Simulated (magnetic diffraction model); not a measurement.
**CrBrCl₂: what an assumed order does to the neutron pattern**

Space group C2/m (no. 12), a = 12.1920 Å, b = 6.9160 Å, c = 7.1040 Å, β = 125.27°.

```
site  atom       x       y       z
  4i    Br  0.1944     1/2  0.5609
  4i    Cr  0.6624       0  0.2311
  4i    Cl  0.8179       0  0.1944
  4g    Cl       0  0.2663       0
```

The compound is invented for this exercise: a known structure type with other elements, its cell scaled to their sizes and not relaxed.

Only Cr is taken to order (form factors of Cr3+); orders and moment sizes are assumed, and not adapted to the symmetry. Radiation: neutrons of λ = 2.52 Å, 1.5° to 50°; isotropic B of 0.56 Å² (Br), 0.42 Å² (Cr) and 0.55 Å² (Cl). The intensities are simulated: I ∝ L Σ (|F_N|² + |F_M⊥|²) for unpolarised neutrons, with F_M = 2.695 fm/μB × Σ f(s) S exp(2πi Q·r) exp(−B s²) at Q = H ± k (one set where k and −k are equivalent), only the part normal to Q counting and L = 1/(sin²θ cos θ). For a modulated order the moment at position r is S exp(−2πi k·r) + c.c., with S = m/2 for a sine wave of amplitude m and S = m(u + iv)/2 for moments turning in a plane, u and v being orthogonal unit vectors in it; the phase factor of the sum at Q = H + k is then exp(2πi H·r). Form factors are spin-only for 3d ions and dipole or tabulated for f ions, scattering lengths are Sears's of 1992, and absorption is left out. A label names one of the reflections at its angle. The strongest nuclear line in the range is 100, and lines under 0.2 are left out.

Assume the order k = (0 0 1/5), a sine wave with moments along [100] (amplitudes given), 2.84 μB on Cr; signs + at (0.6624, 0, 0.2311), − at (0.3376, 0, 0.7689).

Q: Where does magnetic intensity appear, and how strong is it?

| 2θ (°) | index | nuclear | magnetic |
| --- | --- | --- | --- |
| 20.02 | (0 0 4/5) | 0.0 | 16.8 |
| 24.43 | (1 1 -1/5) | 0.0 | 12.2 |
| 25.09 | (0 0 1) | 40.2 | 0.0 |
| 25.25 | (2 0 -1) | 38.4 | 0.0 |
| 25.64 | (1 1 0) | 2.5 | 0.0 |
| 26.69 | (2 0 -1/5) | 0.0 | 1.4 |
| 26.88 | (1 1 -4/5) | 0.0 | 2.5 |
| 27.34 | (2 0 -6/5) | 0.0 | 0.6 |
| 27.74 | (1 1 1/5) | 0.0 | 9.8 |
| 29.33 | (2 0 0) | 7.8 | 0.0 |
| 29.46 | (1 1 -1) | 52.5 | 0.0 |
| 30.22 | (0 0 6/5) | 0.0 | 6.7 |
| 32.58 | (2 0 1/5) | 0.0 | 2.1 |
| 32.66 | (1 1 -6/5) | 0.0 | 1.7 |
| 37.38 | (2 0 -9/5) | 0.0 | 1.4 |
| 37.78 | (1 1 4/5) | 0.0 | 2.7 |
| 41.55 | (2 0 -2) | 41.5 | 0.0 |
| 41.95 | (1 1 1) | 78.6 | 0.0 |
| 42.15 | (3 1 -1) | 41.0 | 0.0 |
| 42.44 | (3 1 -6/5) | 0.0 | 1.6 |
| 42.50 | (3 1 -4/5) | 0.0 | 1.6 |
| 42.74 | (0 2 0) | 34.3 | 0.0 |
| 44.76 | (1 1 -9/5) | 0.0 | 4.3 |
| 44.78 | (2 0 4/5) | 0.0 | 0.2 |
| 46.02 | (2 0 -11/5) | 0.0 | 1.0 |
| 46.41 | (1 1 6/5) | 0.0 | 1.7 |
| 47.62 | (0 2 4/5) | 0.0 | 4.3 |
| 49.38 | (1 1 -2) | 100.0 | 0.0 |
| 49.43 | (2 0 1) | 69.6 | 0.0 |
| 49.55 | (3 1 -2) | 54.5 | 0.0 |
| 49.65 | (2 2 -4/5) | 0.0 | 0.9 |
| 49.69 | (4 0 -1) | 61.5 | 0.0 |

The strongest magnetic line in the range is (0 0 4/5) at 20.02° (16.8). On top of the Lorentz factor, which all lines share, magnetic lines fade with angle because f falls: for Cr3+ it is 0.90, 0.67, 0.42 and 0.11 at sin θ/λ = 0.1, 0.2, 0.3 and 0.5 Å⁻¹, while nuclear lengths stay constant. The order has no net moment.

[Logs are printed without paths, hosts, clocks, repeated set-up lines and the standing remarks that a program may print on its own settings, such as how far it seeks lower states.]
